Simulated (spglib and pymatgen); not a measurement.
# Sr4P2O: a form to analyse

A powder of Sr₄P₂O is tetragonal.

Simulated powder pattern, Cu Kα, λ = 1.54184 Å (kinematic, ideal powder, no thermal factors, no anomalous dispersion; the 18 strongest lines at most, above 1 %, up to 2θ = 90°):

```json
[
 {"2θ (°)": "11.06", "I/Imax (%)": "21"},
 {"2θ (°)": "19.25", "I/Imax (%)": "11"},
 {"2θ (°)": "24.92", "I/Imax (%)": "20"},
 {"2θ (°)": "28.50", "I/Imax (%)": "100"},
 {"2θ (°)": "33.62", "I/Imax (%)": "33"},
 {"2θ (°)": "33.64", "I/Imax (%)": "25"},
 {"2θ (°)": "34.60", "I/Imax (%)": "61"},
 {"2θ (°)": "37.36", "I/Imax (%)": "61"},
 {"2θ (°)": "45.43", "I/Imax (%)": "9.2"},
 {"2θ (°)": "51.13", "I/Imax (%)": "38"},
 {"2θ (°)": "51.14", "I/Imax (%)": "15"},
 {"2θ (°)": "53.12", "I/Imax (%)": "15"},
 {"2θ (°)": "53.86", "I/Imax (%)": "20"},
 {"2θ (°)": "62.06", "I/Imax (%)": "22"},
 {"2θ (°)": "65.01", "I/Imax (%)": "18"},
 {"2θ (°)": "65.62", "I/Imax (%)": "19"},
 {"2θ (°)": "79.06", "I/Imax (%)": "9.6"},
 {"2θ (°)": "89.30", "I/Imax (%)": "8.0"}
]
```

Problem. Index the lines and give the lattice centring and cell parameters.

Solution. Centring I, a = 4.8143 Å, b = 4.8143 Å, c = 15.9954 Å, α = 90.00°, β = 90.00°, γ = 90.00°. Lines: 11.06° (002), 19.25° (101), 24.92° (103), 28.50° (112), 33.62° (006), 33.64° (105), 34.60° (114), 37.36° (200), 45.43° (213), 51.13° (206), 51.14° (215), 53.12° (118), 53.86° (220), 62.06° (312), 65.01° (226), 65.62° (314), 79.06° (318), 89.30° (406). The structure behind the pattern has space group I4/mmm (No. 139); the lines alone need not fix it.

Structure: Materials Project mp-8298, relaxed with DFT. By spglib and pymatgen, symprec 0.01 Å.
